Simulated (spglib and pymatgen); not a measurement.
# Cs$_{2}$ReO$_{4}$ in Pnma

Space group Pnma (No. 62); a = 8.668 Å, b = 6.641 Å, c = 11.808 Å, α = β = γ = 90.00°

```tsv
atom	site	symmetry	x	y	z
Cs	4c	.m.	0.4909	0.2500	0.2923
Cs	4c	.m.	0.1717	0.2500	0.5855
Re	4c	.m.	0.2245	0.2500	0.9206
O	8d	1	0.2004	0.5287	0.3500
O	4c	.m.	0.0169	0.2500	0.9191
O	4c	.m.	0.2953	0.2500	0.0655
```

Question: Generate every atomic position in the conventional cell.

Answer: 28 atoms, in fractional coordinates:

| atom | x | y | z |
|---|---|---|---|
| Cs | 0.0091 | 0.7500 | 0.7923 |
| Cs | 0.4909 | 0.2500 | 0.2923 |
| Cs | 0.5091 | 0.7500 | 0.7077 |
| Cs | 0.9909 | 0.2500 | 0.2077 |
| Cs | 0.1717 | 0.2500 | 0.5855 |
| Cs | 0.3283 | 0.7500 | 0.0855 |
| Cs | 0.6717 | 0.2500 | 0.9145 |
| Cs | 0.8283 | 0.7500 | 0.4145 |
| Re | 0.2245 | 0.2500 | 0.9206 |
| Re | 0.2755 | 0.7500 | 0.4206 |
| Re | 0.7245 | 0.2500 | 0.5794 |
| Re | 0.7755 | 0.7500 | 0.0794 |
| O | 0.2004 | 0.5287 | 0.3500 |
| O | 0.2004 | 0.9713 | 0.3500 |
| O | 0.2996 | 0.0287 | 0.8500 |
| O | 0.2996 | 0.4713 | 0.8500 |
| O | 0.7004 | 0.5287 | 0.1500 |
| O | 0.7004 | 0.9713 | 0.1500 |
| O | 0.7996 | 0.0287 | 0.6500 |
| O | 0.7996 | 0.4713 | 0.6500 |
| O | 0.0169 | 0.2500 | 0.9191 |
| O | 0.4831 | 0.7500 | 0.4191 |
| O | 0.5169 | 0.2500 | 0.5809 |
| O | 0.9831 | 0.7500 | 0.0809 |
| O | 0.2047 | 0.7500 | 0.5655 |
| O | 0.2953 | 0.2500 | 0.0655 |
| O | 0.7047 | 0.7500 | 0.9345 |
| O | 0.7953 | 0.2500 | 0.4345 |

Structure: Materials Project mp-1096938, relaxed with DFT. Analysis: spglib and pymatgen, 0.01 Å.
